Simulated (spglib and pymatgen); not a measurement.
Total pair distribution g(r) of the ideal crystal, all pairs weighted alike, broadened by a Gaussian of σ = 0.08 Å:

```
r (Å) | g(r)
      1.6 |  0.00
      1.7 |  0.01
      1.8 | ## 0.27
      1.9 | ############ 1.42
      2.0 | ################ 1.82
      2.1 | ########## 1.14
      2.2 | ######### 1.09
      2.3 | ##### 0.59
      2.4 | # 0.08
      2.5 |  0.01
      2.6 | ## 0.18
      2.7 | ########### 1.26
      2.8 | ###################### 2.54
      2.9 | ############################## 3.51
      3.0 | ########################## 3.01
      3.1 | ############# 1.57
      3.2 | ##### 0.57
      3.3 | # 0.09
      3.4 | # 0.09
      3.5 | ####### 0.77
      3.6 | ############ 1.39
      3.7 | ##### 0.53
      3.8 | # 0.11
      3.9 | ## 0.28
      4.0 | ##### 0.60
      4.1 | ########## 1.12
      4.2 | ########## 1.21
      4.3 | #### 0.45
      4.4 | ### 0.33
      4.5 | ######## 0.95
      4.6 | ############### 1.79
      4.7 | ############## 1.61
      4.8 | ###### 0.65
      4.9 | ######## 0.99
      5.0 | ###################### 2.61
      5.1 | ######################## 2.75
      5.2 | ############# 1.56
      5.3 | #### 0.47
      5.4 |  0.05
      5.5 |  0.00
      5.6 |  0.02
      5.7 | ### 0.35
      5.8 | ############ 1.43
      5.9 | ############## 1.58
      6.0 | ###### 0.72
```

Pick the candidate that matches the pair distribution.
A) Ba3Y2WO9, Immm (No. 71), a = 6.0443 Å, b = 8.5614 Å, c = 18.1313 Å, α = β = γ = 90.00°
B) Ba2TaFeO6, Fm-3m (No. 225), a = b = c = 8.2022 Å, α = β = γ = 90.00°
C) Ba2FeWO6, I4/mmm (No. 139), a = b = 5.9227 Å, c = 8.1268 Å, α = β = γ = 90.00°

C, Ba2FeWO6, I4/mmm (No. 139), a = b = 5.9227 Å, c = 8.1268 Å, α = β = γ = 90.00°

Other candidates: Ba3Y2WO9, DFT-relaxed, Materials Project mp-1228087; Ba2TaFeO6, DFT-relaxed, Materials Project mp-1205671.

Structure: Materials Project mp-18845, relaxed with DFT. Worked out with spglib and pymatgen to 0.01 Å.
